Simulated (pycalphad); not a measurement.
## Freezing of Sn-Al alloys with rising Al

CALPHAD calculation (pycalphad, COST 507 light-alloy database (1999)), 1 atm. The database dates from 1999; later assessments differ in places, in temperatures and in the compounds included. Amounts are mole fractions of atoms.

Scheil-Gulliver runs (no diffusion in the solid, steps of 4 K) beside full equilibrium.

| alloy | liquidus (°C) | Scheil, half solid (°C) | Scheil, 80 % solid (°C) | Scheil, invariant end (°C) | liquid left at that end | equilibrium solidus (°C) |
|---|---|---|---|---|---|---|
| Sn-10.65Al (at.%) | 390 | at the invariant end | at the invariant end | 229 | 0.91 | 229 |
| Sn-21.3Al (at.%) | ? | at the invariant end | at the invariant end | 229 | ? | 229 |
| Sn-42.6Al (at.%) | 556 | at the invariant end | at the invariant end | 229 | 0.58 | 229 |

**Question.** What belongs in the gaps?

**Answer.** 
- Sn-21.3Al (at.%), liquidus (°C): 472
- Sn-21.3Al (at.%), liquid left at that end: 0.80
